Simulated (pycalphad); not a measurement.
## Effect of Al content in Mn-Al

Computed with pycalphad from the COST 507 light-alloy database (1999), at 1 atm. These are 1990s assessments: newer ones move some temperatures and phases. Amounts are mole fractions of atoms. Diffusion is slow at the low end, where real alloys seldom reach equilibrium.

```json
[
 {"alloy": "Mn-0.06Al (at.%)", "liquidus (K)": "1519", "first solid": "bcc", "solidus (K)": "1519", "phases at 570 K": "α-Mn 1.00"},
 {"alloy": "Mn-0.13Al (at.%)", "liquidus (K)": "1520", "first solid": "bcc", "solidus (K)": "1520", "phases at 570 K": "α-Mn 1.00"},
 {"alloy": "Mn-0.26Al (at.%)", "liquidus (K)": "1521", "first solid": "bcc", "solidus (K)": "1520", "phases at 570 K": "α-Mn 1.00"},
 {"alloy": "Mn-0.39Al (at.%)", "liquidus (K)": "1522", "first solid": "bcc", "solidus (K)": "1521", "phases at 570 K": "α-Mn 1.00"},
 {"alloy": "Mn-0.78Al (at.%)", "liquidus (K)": "1525", "first solid": "bcc", "solidus (K)": "1523", "phases at 570 K": "α-Mn 1.00"}
]
```
